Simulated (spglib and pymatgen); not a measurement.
**Zr$_{3}$Sc in P6₃/mmc**

Space group P6₃/mmc (No. 194); a = b = 6.5200 Å, c = 5.1277 Å, α = β = 90.00°, γ = 120.00°

```tsv
atom	site	symmetry	x	y	z
Zr	6h	mm2	0.1673	0.3345	0.2500
Sc	2d	-6m2	0.6667	0.3333	0.2500
```

Question: Describe the stacking of atomic layers parallel to (110) and the surface mesh of an ideal cut.

Answer: Surface mesh 5.128 Å × 11.293 Å, angle 90.0°, area 57.91 Å². The stacking repeats (up to a lateral shift) every 3.260 Å. Layers (atoms within 0.1 Å grouped), per mesh:

```csv
layer,height (Å),atoms,gap to next (Å)
1,0.00,Zr2 Sc2,1.63
2,1.63,Zr4,1.63
```

Structure: Materials Project mp-1188062, relaxed with DFT. Analysis: spglib and pymatgen, 0.01 Å.
